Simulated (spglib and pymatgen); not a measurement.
Space group C2/c (No. 15); a = 11.023 Å, b = 10.239 Å, c = 7.367 Å, α = γ = 90.00°, β = 130.99°

```
atom  site  symmetry       x       y       z
----  ----  --------  ------  ------  ------
K       4e         2  0.0000  0.2078  0.7500
Sc      4e         2  0.0000  0.2210  0.2500
W       8f         1  0.1980  0.4952  0.2020
O       8f         1  0.3121  0.0679  0.0621
O       8f         1  0.1848  0.1460  0.6040
O       8f         1  0.0082  0.3839  0.4485
O       8f         1  0.1429  0.1104  0.2081
```

Q: Treat the ions as point charges K +1, Sc +3, W +6, O -2: what are the Madelung potentials and the lattice sum per formula unit?

A: Ewald energy -621.55 eV per KSc(WO4)2 (-59970 kJ/mol). Potentials: K (4e) -13.57 V, Sc (4e) -36.04 V, W (8f) -58.68 V, O (8f at 0.312, 0.068, 0.062) 28.97 V, O (8f at 0.185, 0.146, 0.604) 23.59 V, O (8f at 0.008, 0.384, 0.449) 28.09 V, O (8f at 0.143, 0.110, 0.208) 23.65 V (zero of potential: the cell average). This is the point-charge term alone, without repulsion, polarisation or covalency.

The structure is the DFT-relaxed one (GGA, GGA+U or r2SCAN) of Materials Project entry mp-1211497. Analysis: spglib and pymatgen, 0.01 Å.
